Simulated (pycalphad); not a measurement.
Computed with pycalphad from the COST 507 light-alloy database (1999), at 1 atm. The data set is of 1999 and partly superseded. Kinetics are ignored, which matters at the lower temperatures.

Ti-25.5Ta (at.%): equilibrium cooling sequence

```
T (°C)  phases above  phases below
------  ------------  ------------
1960.5        liquid  bcc + liquid
1857.8  bcc + liquid           bcc
658.0            bcc     bcc + hcp
```

Changes were sought between steps of 75 K, so a narrower field can be missed.
